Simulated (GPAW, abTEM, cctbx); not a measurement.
# Cr3PtN: the scripts behind a bonding study

Short scripts, each with its output. The structure was built from the perovskite structure type, with a starting volume within about 10 % of a database entry's, and then relaxed; it need not be the stable form.

### 1. Build the all-electron density and subtract free atoms

```text
cell
1.0
     3.846944400    0.000000000    0.000000000
     0.000000000    3.846944400    0.000000000
     0.000000000    0.000000000    3.846944400
Pt Cr N
1 3 1
Direct
0.000000000 0.000000000 0.000000000
0.000000000 0.500000000 0.500000000
0.500000000 0.000000000 0.500000000
0.500000000 0.500000000 0.000000000
0.500000000 0.500000000 0.500000000
```

```python
import numpy as np
from ase.io import read
from ase.units import Bohr
from gpaw import GPAW, PW, FermiDirac
from gpaw.calculator import GPAW as OldGPAW
from gpaw.mpi import serial_comm, world
from scipy.special import erfc
from scipy.spatial import cKDTree

atoms = read("cell.vasp")
atoms.set_initial_magnetic_moments([0, 3, 3, 3, 0])
atoms.calc = GPAW(mode=PW(550), xc="PBE", kpts={"size": (6, 6, 6), "gamma": True},
                 occupations=FermiDirac(0.1), maxiter=120, symmetry={"tolerance": 1e-5}, txt="scf.txt")
atoms.get_potential_energy()
rho = atoms.calc.get_all_electron_density(gridrefinement=2)
moments = atoms.get_magnetic_moments() if atoms.calc.get_number_of_spins() == 2 else np.zeros(len(atoms))
total = atoms.get_magnetic_moment() if moments.any() else 0.0
if world.rank == 0:
    free = OldGPAW(mode=PW(550), xc="PBE", txt=None, communicator=serial_comm)
    neutral = atoms.copy()
    neutral.set_initial_magnetic_moments(None)
    free.initialize(neutral)
    free.set_positions(neutral)
    drho = rho - free.get_all_electron_density(gridrefinement=2)
    # GPAW starts from confined atoms: exchange their smooth part for that of the datasets' free atoms
    h = np.stack(np.meshgrid(*[np.fft.fftfreq(n, 1 / n) for n in drho.shape], indexing="ij"), -1)
    gabs = np.linalg.norm(h @ atoms.cell.reciprocal(), axis=-1)
    tails = np.fft.fftn(free.get_pseudo_density(gridrefinement=2))
    g, form, v0 = np.linspace(0, gabs.max(), 1500), {}, 0
    for e in set(atoms.symbols):
        idx = atoms.symbols.search(e)
        d = free.setups[idx[0]].data
        r, w = d.rgd.r_g * Bohr, d.rgd.r_g**2 * d.rgd.dr_g
        j0 = np.sinc(2 * g[:, None] * r)
        smooth = sum(f * p**2 for f, p in zip(d.f_j, d.phit_jg)) + np.sqrt(4 * np.pi) * d.nct_g
        full = sum(f * p**2 for f, p in zip(d.f_j, d.phi_jg)) + np.sqrt(4 * np.pi) * d.nc_g
        phase = sum(np.exp(-2j * np.pi * h @ s) for s in atoms.get_scaled_positions()[idx])
        tails -= np.interp(gabs, g, j0 @ (smooth * w)) * phase * drho.size / atoms.get_volume()
        form[e] = j0 @ (full * w)
        v0 += 2 * np.pi / 3 * 14.3996 * (full * w * r**2).sum() * len(idx)  # V A^3
    tails *= 0.5 * erfc((gabs - 1.8) / 0.25)  # the tails differ at long wavelengths alone
    drho += np.fft.ifftn(tails).real  # crystal minus superposed spherical free atoms
    np.save("drho.npy", drho)
    dv = atoms.get_volume() / drho.size
    print("grid", drho.shape, " electrons %.3f" % (rho.sum() * dv), " moved by bonding %.3f e" % (abs(drho).sum() * dv / 2))
    pts = np.indices(drho.shape).reshape(3, -1).T / drho.shape @ atoms.cell
    shifts = (np.indices((3, 3, 3)).reshape(3, -1).T - 1) @ atoms.cell
    images = (atoms.positions[None] + shifts[:, None]).reshape(-1, 3)
    dist, idx = cKDTree(images).query(pts, k=4)
    out = drho.ravel()[dist[:, 0] > 0.5]
    print("deformation density beyond 0.5 A of the nuclei: max %.3f, min %.3f e/A^3" % (out.max(), out.min()))
    tie = dist < dist[:, :1] + 1e-4
    q = -np.bincount((idx % len(atoms))[tie], (drho.ravel()[:, None] / tie.sum(1, keepdims=True) * tie)[tie], len(atoms)) * dv
    print("atom        x       y       z   Voronoi charge  moment")
    for a, s, c, m in zip(atoms, atoms.get_scaled_positions(), q, moments):
        print("%-2s%-3d %7.4f %7.4f %7.4f %10.3f %10.2f" % (a.symbol, a.index + 1, *s, c, m))
    np.savez("free.npz", g=g, **form)
    print("mean inner potential of superposed free atoms %.3f V" % (v0 / atoms.get_volume()))
    print("total magnetic moment %.3f muB" % total)
```

```console
$ OMP_NUM_THREADS=1 mpirun -n 4 gpaw python run.py > gpaw.log
```

```text
grid (42, 42, 42)  electrons 157.000  moved by bonding 1.537 e
deformation density beyond 0.5 A of the nuclei: max 0.173, min -0.377 e/A^3
atom        x       y       z   Voronoi charge  moment
Pt1    0.0000  0.0000  0.0000      0.030       0.00
Cr2    0.0000  0.5000  0.5000      0.173       0.00
Cr3    0.5000  0.0000  0.5000      0.173       0.00
Cr4    0.5000  0.5000  0.0000      0.173       0.00
N 5    0.5000  0.5000  0.5000     -0.550       0.00
mean inner potential of superposed free atoms 28.718 V
total magnetic moment 0.001 muB
```

Time: 44 s on 4 cores of Arm Neoverse V1 (shared host), peak memory 0.77 GiB.

### 2. Fourier-transform the difference

```python
from cctbx import adptbx, crystal, miller, xray
from cctbx.eltbx import tiny_pse
import numpy as np

cs = crystal.symmetry(unit_cell=(3.8469, 3.8469, 3.8469, 90, 90, 90), space_group_symbol='Hall: -P 4 2 3')  # Pm-3m
atoms = [  # label, site, U (iso, or U11 U22 U33 U12 U13 U23 in A^2), occupancy
    ("Pt1", (0, 0, 0), 0.0000, 1),
    ("Cr1", (0, 0.5, 0.5), 0.0000, 1),
    ("N1", (0.5, 0.5, 0.5), 0.0000, 1),
]
xs = xray.structure(crystal_symmetry=cs)
for label, site, u, occ in atoms:
    u = adptbx.u_cif_as_u_star(cs.unit_cell(), u) if isinstance(u, tuple) else u
    xs.add_scatterer(xray.scatterer(label, site=site, u=u, occupancy=occ))
xs.scattering_type_registry(table="wk1995")
drho = np.load("drho.npy")
T = np.array([[1, 0, 0], [0, 1, 0], [0, 0, 1]])  # conventional axes in terms of the primitive ones
dF = np.fft.ifftn(drho) * 56.93086  # electrons a conventional cell, indexed by primitive hkl
ms = miller.build_set(cs, anomalous_flag=False, d_min=0.9).sort("resolution")
iam = ms.structure_factors_from_scatterers(xs, algorithm="direct").f_calc()
p1 = xs.expand_to_p1()
z = np.array([tiny_pse.table(sc.scattering_type).atomic_number() for sc in p1.scatterers()])
x = np.array(p1.sites_frac())
free = np.load("free.npz")
print("static structure factors of the conventional cell: F in electrons, V (Mott-Bethe) in volts")
print("   h  k  l      d  |F| table  |F| free   |F| DFT   change   |V| free  |V| DFT  change %")
for h, d, table in list(zip(ms.indices(), ms.d_spacings().data(), iam.data()))[:16]:
    df = dF[tuple(np.rint(np.linalg.solve(T, h)).astype(int))]
    phase = np.exp(2j * np.pi * x @ h)
    f = sum(np.interp(1 / d, free["g"], free[sc.scattering_type]) * p for sc, p in zip(p1.scatterers(), phase))
    fz = (z * phase).sum()
    c = 14.3996 * d * d / (np.pi * cs.unit_cell().volume())
    v0, v1 = abs(fz - f) * c, abs(fz - f - df) * c
    print("%4d%3d%3d %7.4f %9.3f %9.3f %9.3f %8.3f %9.3f %8.3f %8s" % (h + (d, abs(table), abs(f), abs(f + df), abs(f + df) - abs(f), v0, v1, "%.1f" % (100 * (v1 / v0 - 1)) if v0 > 0.02 else "-")))
```

```console
$ python run.py
```

```text
static structure factors of the conventional cell: F in electrons, V (Mott-Bethe) in volts
   h  k  l      d  |F| table  |F| free   |F| DFT   change   |V| free  |V| DFT  change %
   0  1  0  3.8469    45.473    45.522    45.360   -0.161     1.761    1.954     10.9
   0  1  1  2.7202    53.586    53.638    53.873    0.235     4.386    4.246     -3.2
   1  1  1  2.2210   112.296   111.958   110.742   -1.216    12.329   12.812      3.9
   0  2  0  1.9235   113.959   113.681   112.958   -0.723    12.903   13.119      1.7
   0  2  1  1.7204    40.714    40.686    40.657   -0.029     1.505    1.511      0.5
   1  2  1  1.5705    45.925    45.874    46.031    0.156     3.004    2.973     -1.0
   0  2  2  1.3601    95.696    95.670    95.473   -0.196     9.134    9.164      0.3
   1  2  2  1.2823    37.603    37.544    37.598    0.054     1.252    1.245     -0.6
   0  3  0  1.2823    37.603    37.544    37.652    0.107     1.252    1.238     -1.1
   0  3  1  1.2165    41.594    41.560    41.590    0.029     2.316    2.313     -0.2
   1  3  1  1.1599    82.383    82.443    82.454    0.011     6.559    6.558     -0.0
   2  2  2  1.1105    84.422    84.526    84.493   -0.033     7.196    7.199      0.0
   0  3  2  1.0669    35.121    35.087    35.206    0.119     1.092    1.081     -1.0
   1  3  2  1.0281    38.541    38.533    38.574    0.041     1.912    1.909     -0.2
   0  4  0  0.9617    76.695    76.837    76.896    0.059     5.970    5.965     -0.1
   2  3  2  0.9330    33.060    33.014    33.087    0.073     0.980    0.975     -0.5
```

Time: 0.33 s on 1 core of Arm Neoverse V1 (shared host), peak memory 0.08 GiB.

### 3. Propagate a plane wave with and without the bonding term

```python
import abtem
import numpy as np
from ase.build import make_supercell
from ase.io import read

abtem.config.set({"dask.lazy": False, "fft": "fftw", "diagnostics.progress_bar": False})
M = [[0, 0, -1], [-1, 1, 0], [1, 1, 0]]  # rows: x, y and beam direction in the primitive cell's axes
unit = make_supercell(read("cell.vasp"), M)
unit.set_cell(list(unit.cell.lengths()) + [90, 90, 90], scale_atoms=True)
unit.positions[:, 2] += 0.6801  # keeps atomic planes off the slice boundaries
unit.wrap()
slab = unit * (1, 1, 108)
print(slab.get_chemical_formula(), "| box %.2f x %.2f x %.2f A" % tuple(slab.cell.lengths()))

# change of the potential by bonding, from the DFT deformation density (Poisson's equation term by term)
drho = np.load("drho.npy")
prim = read("cell.vasp")
h = np.stack(np.meshgrid(*[np.fft.fftfreq(n, 1 / n) for n in drho.shape], indexing="ij"), -1).reshape(-1, 3).astype(int)
g2 = ((h @ prim.cell.reciprocal()) ** 2).sum(1)
keep = (g2 > 0) & (g2 < 2.5**2)
shape = (110, 156, 32)
vg = np.zeros(shape, complex)
hm = h[keep] @ np.array(M).T
move = np.exp(-2j * np.pi * hm[:, 2] * (0.6801 / unit.cell[2, 2] - 0.5 / shape[2]))  # the same shift, sampled at mid-points
vg[tuple(hm.T % np.array(shape)[:, None])] = -14.3996 / np.pi * (np.fft.fftn(drho).ravel() / drho.size)[keep] / g2[keep] * move
dV = np.fft.ifftn(vg).real * vg.size
dV = dV.reshape(110, 156, 4, 8).mean(3) * unit.cell[2, 2] / 4  # V A, projected in each slice
dV = np.tile(dV.transpose(2, 0, 1), (108, 1, 1))


def build(atoms):
    p = abtem.Potential(atoms, gpts=(110, 156), slice_thickness=[slab.cell[2, 2] / 432] * 432,
                        parametrization="lobato", projection="infinite", exit_planes=36).build()
    p.array[:] += BONDING * dV
    return p


def potentials():
    yield build(slab)  # atoms at rest


for label, BONDING in (("IAM", 0.0), ("DFT", 1.0)):
    print("=====", label)
    potential = build(slab)
    print("grid", potential.gpts, "slices", potential.num_slices)
    thickness = potential.exit_thicknesses
    wave = abtem.PlaneWave(energy=100000)
    dp = np.mean([wave.multislice(p).diffraction_patterns(max_angle="valid").array for p in potentials()], axis=0)
    hkl = [(0, 0, 0), (0, 0, 1), (1, -1, 0), (1, -1, 1), (0, 0, 2), (1, -1, 2), (2, -2, 0)]
    nx, ny = dp.shape[-2:]
    print("intensity of each beam, fraction of the incident wave")
    print("  t (A)" + "".join("%9s" % " ".join(map(str, h)) for h in hkl) + "  diffuse    total")
    grid = np.zeros((nx, ny), bool)
    grid[nx // 2 % 1::1, ny // 2 % 1::1] = True
    for t, a in list(zip(thickness, dp))[1:]:
        idx = [np.rint(np.array(M) @ np.linalg.solve([[1, 0, 0], [0, 1, 0], [0, 0, 1]], h)).astype(int) for h in hkl]
        print("%7.1f" % t + "".join("%9.5f" % a[nx // 2 + i[0] * 1, ny // 2 + i[1] * 1] for i in idx) + "%9.4f%9.4f" % (a[~grid].sum(), a.sum()))
```

```console
$ python run.py
```

```text
Cr648N216Pt216 | box 3.85 x 5.44 x 587.56 A
===== IAM
grid (110, 156) slices 432
intensity of each beam, fraction of the incident wave
  t (A)    0 0 0    0 0 1   1 -1 0   1 -1 1    0 0 2   1 -1 2   2 -2 0  diffuse    total
   49.0  0.59669  0.00695  0.03072  0.02103  0.01087  0.00447  0.00544   0.0000   0.9772
   97.9  0.57085  0.01140  0.03578  0.01516  0.00707  0.00394  0.00375   0.0000   0.9602
  146.9  0.57347  0.00409  0.04594  0.00590  0.00240  0.00300  0.00079   0.0000   0.9527
  195.9  0.43478  0.00657  0.06568  0.01126  0.00438  0.00373  0.00173   0.0000   0.9378
  244.8  0.51337  0.02813  0.03107  0.00503  0.00392  0.00020  0.00296   0.0000   0.9206
  293.8  0.51679  0.02409  0.00448  0.01034  0.00027  0.00515  0.00006   0.0000   0.9028
  342.7  0.33941  0.00570  0.01999  0.03416  0.00228  0.00664  0.00340   0.0000   0.8965
  391.7  0.41658  0.02577  0.01587  0.01496  0.00331  0.00056  0.00136   0.0000   0.8889
  440.7  0.37355  0.01858  0.04787  0.00617  0.00686  0.00102  0.00057   0.0000   0.8828
  489.6  0.34582  0.00954  0.06231  0.00889  0.00488  0.00045  0.00211   0.0000   0.8753
  538.6  0.44463  0.02254  0.02797  0.00448  0.00148  0.00041  0.00049   0.0000   0.8682
  587.6  0.41333  0.01606  0.01315  0.02227  0.00029  0.00257  0.00286   0.0000   0.8651
===== DFT
grid (110, 156) slices 432
intensity of each beam, fraction of the incident wave
  t (A)    0 0 0    0 0 1   1 -1 0   1 -1 1    0 0 2   1 -1 2   2 -2 0  diffuse    total
   49.0  0.60705  0.00736  0.02898  0.01834  0.00923  0.00416  0.00567   0.0000   0.9769
   97.9  0.56229  0.00694  0.03880  0.01459  0.00515  0.00480  0.00534   0.0000   0.9591
  146.9  0.58812  0.00076  0.04083  0.00452  0.00156  0.00246  0.00103   0.0000   0.9506
  195.9  0.46112  0.00028  0.06099  0.00743  0.00448  0.00253  0.00223   0.0000   0.9332
  244.8  0.49329  0.00553  0.04039  0.00593  0.00420  0.00032  0.00506   0.0000   0.9136
  293.8  0.56182  0.01239  0.00177  0.00359  0.00023  0.00186  0.00005   0.0000   0.8948
  342.7  0.38643  0.00398  0.00855  0.02397  0.00147  0.00377  0.00441   0.0000   0.8862
  391.7  0.40388  0.00173  0.00912  0.01723  0.00056  0.00144  0.00410   0.0000   0.8772
  440.7  0.43636  0.00711  0.02337  0.00132  0.00366  0.00041  0.00013   0.0000   0.8688
  489.6  0.34194  0.00547  0.04663  0.00441  0.00644  0.00005  0.00289   0.0000   0.8571
  538.6  0.39500  0.00089  0.03456  0.00286  0.00423  0.00005  0.00247   0.0000   0.8496
  587.6  0.46502  0.00640  0.00774  0.00657  0.00062  0.00011  0.00134   0.0000   0.8452
```

Time: 11 s.

### 4. Rock the beam across one reflection

```python
import abtem
import numpy as np
from ase.build import make_supercell
from ase.io import read

abtem.config.set({"dask.lazy": False, "fft": "fftw", "diagnostics.progress_bar": False})
M = [[0, 0, -1], [-1, 1, 0], [1, 1, 0]]  # rows: x, y and beam direction in the primitive cell's axes
unit = make_supercell(read("cell.vasp"), M)
unit.set_cell(list(unit.cell.lengths()) + [90, 90, 90], scale_atoms=True)
unit.positions[:, 2] += 0.6801  # keeps atomic planes off the slice boundaries
unit.wrap()
slab = unit * (1, 1, 92)
print(slab.get_chemical_formula(), "| box %.2f x %.2f x %.2f A" % tuple(slab.cell.lengths()))

# change of the potential by bonding, from the DFT deformation density (Poisson's equation term by term)
drho = np.load("drho.npy")
prim = read("cell.vasp")
h = np.stack(np.meshgrid(*[np.fft.fftfreq(n, 1 / n) for n in drho.shape], indexing="ij"), -1).reshape(-1, 3).astype(int)
g2 = ((h @ prim.cell.reciprocal()) ** 2).sum(1)
keep = (g2 > 0) & (g2 < 2.5**2)
shape = (86, 121, 32)
vg = np.zeros(shape, complex)
hm = h[keep] @ np.array(M).T
move = np.exp(-2j * np.pi * hm[:, 2] * (0.6801 / unit.cell[2, 2] - 0.5 / shape[2]))  # the same shift, sampled at mid-points
vg[tuple(hm.T % np.array(shape)[:, None])] = -14.3996 / np.pi * (np.fft.fftn(drho).ravel() / drho.size)[keep] / g2[keep] * move
dV = np.fft.ifftn(vg).real * vg.size
dV = dV.reshape(86, 121, 4, 8).mean(3) * unit.cell[2, 2] / 4  # V A, projected in each slice
dV = np.tile(dV.transpose(2, 0, 1), (92, 1, 1))


def build(atoms):
    p = abtem.Potential(atoms, gpts=(86, 121), slice_thickness=[slab.cell[2, 2] / 368] * 368,
                        parametrization="lobato", projection="infinite", exit_planes=92).build()
    p.array[:] += BONDING * dV
    return p


def potentials():
    yield build(slab)  # atoms at rest


for label, BONDING in (("IAM", 0.0), ("DFT", 1.0)):
    print("=====", label)
    potential = build(slab)
    print("grid", potential.gpts, "slices", potential.num_slices)
    thickness = potential.exit_thicknesses
    h = np.array(M) @ np.linalg.solve(np.array([[1, 0, 0], [0, 1, 0], [0, 0, 1]]), [0, 0, 1])
    ix, iy = round(h[0]) * 1, round(h[1]) * 1
    gxy = h[:2] / unit.cell.lengths()[:2]
    along = gxy / np.hypot(*gxy)
    across = np.array([-along[1], along[0]])
    bragg = 500 * abtem.PlaneWave(energy=100000).wavelength * np.hypot(*gxy)
    print("Bragg angle %.3f mrad; beam tilted 55 mrad off the zone axis across the row" % bragg)
    print("dark-field intensity of 0 0 1 against tilt along the row, in Bragg angles")
    print("  t (A)" + "".join("%8.2f" % s for s in [0.2, 0.4, 0.6, 0.8, 1.0, 1.2, 1.4, 1.6, 1.8, 2.0, 2.2, 2.4, 2.6]))
    rows = []
    row = [(n * ix, n * iy) for n in range(-8, 9)]
    for s in [0.2, 0.4, 0.6, 0.8, 1.0, 1.2, 1.4, 1.6, 1.8, 2.0, 2.2, 2.4, 2.6]:
        tilt = -s * bragg * along + 55 * across
        dp = abtem.PlaneWave(energy=100000, tilt=tuple(tilt)).multislice(potential).diffraction_patterns(max_angle="valid").array
        rows.append(dp[:, dp.shape[1] // 2 + ix, dp.shape[2] // 2 + iy])
        if s == 1.0:
            cx, cy = dp.shape[1] // 2, dp.shape[2] // 2
            share = sum(dp[:, cx + i, cy + j] for i, j in row if abs(i) < cx and abs(j) < cy) / dp.sum(axis=(1, 2))
            total = dp.sum(axis=(1, 2))
    for t, a in list(zip(thickness, np.array(rows).T))[1:]:
        print("%7.1f" % t + "".join("%8.4f" % v for v in a))
    print("at the Bragg tilt, share in the row:", share[1:].round(3).tolist(), "total:", total[1:].round(3).tolist())
```

```console
$ python run.py
```

```text
Cr552N184Pt184 | box 3.85 x 5.44 x 500.52 A
===== IAM
grid (86, 121) slices 368
Bragg angle 4.811 mrad; beam tilted 55 mrad off the zone axis across the row
dark-field intensity of 0 0 1 against tilt along the row, in Bragg angles
  t (A)    0.20    0.40    0.60    0.80    1.00    1.20    1.40    1.60    1.80    2.00    2.20    2.40    2.60
  125.1  0.0126  0.0156  0.0203  0.0250  0.0271  0.0251  0.0207  0.0163  0.0135  0.0122  0.0115  0.0114  0.0113
  250.3  0.0129  0.0211  0.0360  0.0315  0.0302  0.0308  0.0362  0.0241  0.0169  0.0152  0.0173  0.0185  0.0154
  375.4  0.0067  0.0273  0.0722  0.0440  0.0250  0.0444  0.0694  0.0256  0.0082  0.0166  0.0123  0.0290  0.0477
  500.5  0.0165  0.0610  0.0755  0.0394  0.0116  0.0458  0.0746  0.0644  0.0193  0.0045  0.0247  0.0360  0.0312
at the Bragg tilt, share in the row: [0.6019999980926514, 0.5199999809265137, 0.4790000021457672, 0.6269999742507935] total: [0.9789999723434448, 0.9559999704360962, 0.9480000138282776, 0.9110000133514404]
===== DFT
grid (86, 121) slices 368
Bragg angle 4.811 mrad; beam tilted 55 mrad off the zone axis across the row
dark-field intensity of 0 0 1 against tilt along the row, in Bragg angles
  t (A)    0.20    0.40    0.60    0.80    1.00    1.20    1.40    1.60    1.80    2.00    2.20    2.40    2.60
  125.1  0.0142  0.0179  0.0236  0.0293  0.0320  0.0295  0.0242  0.0190  0.0155  0.0137  0.0125  0.0122  0.0119
  250.3  0.0131  0.0223  0.0392  0.0339  0.0316  0.0332  0.0392  0.0255  0.0174  0.0146  0.0192  0.0209  0.0180
  375.4  0.0073  0.0320  0.0802  0.0470  0.0249  0.0481  0.0778  0.0299  0.0090  0.0115  0.0159  0.0345  0.0531
  500.5  0.0228  0.0680  0.0879  0.0402  0.0142  0.0471  0.0863  0.0718  0.0259  0.0031  0.0344  0.0390  0.0332
at the Bragg tilt, share in the row: [0.597000002861023, 0.5120000243186951, 0.4620000123977661, 0.6029999852180481] total: [0.9789999723434448, 0.9559999704360962, 0.9480000138282776, 0.9120000004768372]
```

Time: 22 s.

[Outputs are excerpts: Python notices, other lines and further rows are left out; steps that failed or that the build refused (PBEsol, TPSS) are not shown.]

[Logs are printed without paths, hosts, clocks, repeated set-up lines and the standing remarks that a program may print on its own settings, such as how far it seeks lower states.]
